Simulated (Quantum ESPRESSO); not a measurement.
```
CELL_PARAMETERS angstrom
      0.00000     4.81926     4.81926
      4.81926     0.00000     4.81926
      4.81926     4.81926     0.00000
ATOMIC_POSITIONS crystal
  Cs 0.75000 0.75000 0.75000
  Cs 0.25000 0.25000 0.25000
  Rb 0.50000 0.50000 0.50000
  In 0.00000 0.00000 0.00000
  F  0.78057 0.21943 0.21943
  F  0.21943 0.78057 0.78057
  F  0.21943 0.78057 0.21943
  F  0.78057 0.21943 0.78057
  F  0.21943 0.21943 0.78057
  F  0.78057 0.78057 0.21943
```
The geometry is a computed Materials Project entry, not a measured one. It is Cs2RbInF6 in Fm-3m; whether this form has been observed was not checked. Stability against distortions was not tested.

With PBE (a modified build of Quantum ESPRESSO; gradients by PAW reconstruction on its ground state; JTH PAW datasets, 22.5 Ha):

| quantity | PBE |
|---|---|
| Vzz F (a.u.) | 0.753 |

Cores are frozen. Against all-electron runs on small test molecules, this scheme's |Vzz| missed by −6 to +4 % (−29 % in KF) on F. The structure is static (0 K, no zero-point motion).

**Question.** What does the LDA, on its own JTH datasets and the same geometry, give?

**Answer.** 
```json
[
 {"quantity": "Vzz F (a.u.)", "LDA": "0.773", "LDA − PBE": "+0.020"}
]
```
